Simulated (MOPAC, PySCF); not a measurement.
[Ti(CH3)2(N(CH3)2)2], neutral singlet in the gas phase. 

Cartesian coordinates (Å):
```xyz
27

Ti    -0.0300    -0.0879    -0.0535
C      1.2972    -0.0947    -1.6884
H      1.1019    -0.9301    -2.3967
H      2.3370    -0.1966    -1.2986
H      1.2369     0.8598    -2.2579
C      0.0972     1.7850     0.8997
H     -0.7309     1.9580     1.6220
H      0.0847     2.6150     0.1581
H      1.0647     1.8324     1.4521
N     -1.7798    -0.2431    -0.7422
C     -2.1377     0.8045    -1.6819
C     -2.8230    -1.2131    -0.4981
H     -2.3934     0.3948    -2.6903
H     -3.0134     1.4037    -1.3294
H     -1.2913     1.5123    -1.8215
H     -3.7462    -0.7369    -0.0826
H     -3.1290    -1.7411    -1.4357
H     -2.4738    -1.9752     0.2264
N      0.2158    -1.5431     1.1232
C     -0.1464    -1.4758     2.5247
C      0.7370    -2.8197     0.6773
H     -0.9206    -2.2379     2.7896
H      0.7303    -1.6487     3.1959
H     -0.5606    -0.4749     2.7707
H      1.6842    -3.0957     1.2026
H      0.0078    -3.6489     0.8537
H      0.9573    -2.7902    -0.4110
```
Charge 0, spin multiplicity 1.

All levels are single points at this geometry (BP86-D3(BJ)/def2-SVP); Pople sets use spherical d functions. Orbital energies aren't observables, and empty levels follow the basis.

SVWN5/6-31G* (LANL2DZ on Ti) in PySCF gives dipole (D) = 1.94.

**Question.** Estimate the dipole (D) from each of these levels: PBE-D3(BJ)/def2-TZVP in PySCF; TPSSh-D3(BJ)/def2-TZVP in PySCF; B3LYP/3-21G in PySCF; B3LYP/6-311+G** (LANL2DZ on Ti) in PySCF; B3LYP/6-31G* (LANL2DZ on Ti) in PySCF; B3LYP/LANL2DZ in PySCF; BP86/6-31G* (LANL2DZ on Ti) in PySCF; M06-2X/6-31G* (LANL2DZ on Ti) in PySCF; PBE/6-31G* (LANL2DZ on Ti) in PySCF; HF/3-21G in PySCF; HF/6-31G* (LANL2DZ on Ti) in PySCF; PM7 in MOPAC.

**Answer.** 
```json
[
 {"level": "PBE-D3(BJ)/def2-TZVP in PySCF", "dipole (D)": "1.88"},
 {"level": "TPSSh-D3(BJ)/def2-TZVP in PySCF", "dipole (D)": "1.83"},
 {"level": "B3LYP/3-21G in PySCF", "dipole (D)": "1.87"},
 {"level": "B3LYP/6-311+G** (LANL2DZ on Ti) in PySCF", "dipole (D)": "1.83"},
 {"level": "B3LYP/6-31G* (LANL2DZ on Ti) in PySCF", "dipole (D)": "1.79"},
 {"level": "B3LYP/LANL2DZ in PySCF", "dipole (D)": "2.04"},
 {"level": "BP86/6-31G* (LANL2DZ on Ti) in PySCF", "dipole (D)": "1.92"},
 {"level": "M06-2X/6-31G* (LANL2DZ on Ti) in PySCF", "dipole (D)": "1.68"},
 {"level": "PBE/6-31G* (LANL2DZ on Ti) in PySCF", "dipole (D)": "1.92"},
 {"level": "HF/3-21G in PySCF", "dipole (D)": "1.59"},
 {"level": "HF/6-31G* (LANL2DZ on Ti) in PySCF", "dipole (D)": "1.50"},
 {"level": "PM7 in MOPAC", "dipole (D)": "2.45"}
]
```
